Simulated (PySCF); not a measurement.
Gas-phase reaction: CH3OH + 3 CO → 2 CO2 + C2H4

Computed with PySCF (xtb for GFN2) and rigid-rotor harmonic-oscillator thermochemistry at 1 bar. Table values come from the NASA 1993 polynomials. † marks an energy on the PBE0/def2-TZVP geometry and frequencies; other levels use their own. 6-31G* has spherical d functions here. All species are closed-shell singlets. B3LYP is the form with VWN-RPA correlation. The harmonic model lacks anharmonicity and excited electronic states, which grow with temperature; levels with a mode under 35 cm⁻¹ are left out. Internal rotation in CH3OH is treated as a harmonic vibration of one conformer, which makes the entropy rough.

log10 K (1 bar standard state):

| T (K) | table | B3LYP/6-31G* | B3LYP/def2-TZVP† | GFN2-xTB | HF/6-31G* |
|---|---|---|---|---|---|
| 500 | 11.3 | 18.6 | 16.4 | 70.1 | 3.1 |
| 800 | 3.4 | 8.0 | 6.6 | 40.2 | -1.8 |
| 1200 | -0.9 | 2.1 | 1.1 | 23.6 | -4.5 |
| 1600 | -3.0 | -0.7 | -1.5 | 15.4 | -5.8 |
| 2000 | -4.2 | -2.4 | -3.1 | 10.5 | -6.5 |
Ten kJ in ΔG° is worth 1.04 decades in K at 500 K and 0.26 at 2000 K.
